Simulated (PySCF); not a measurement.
The multiplicity is imposed and other spin states were not computed.

## [Cd(F)(OCH3)] (charge 0, multiplicity 1)

Level of theory: PBE-D3(BJ)/def2-TZVP // BP86-D3(BJ)/def2-SVP (PySCF).

- HOMO = -6.09 eV
- dipole moment = 2.00 D
- HOMO–LUMO gap = 3.20 eV
- LUMO = -2.89 eV
- charge on the central atom (Mulliken) = 0.85 e
- total energy = -382.6171 Ha
- cost = very roughly 50 core-seconds

```xyz
7

Cd    -0.0707     0.1225    -0.0785
F     -0.8698    -1.1353     1.1585
O      0.7124     1.3003    -1.4595
C      1.2258     2.5680    -1.1024
H      0.4729     3.2525    -0.6383
H      1.5752     3.0635    -2.0378
H      2.1055     2.5242    -0.4129
```
Charge 0, spin multiplicity 1.
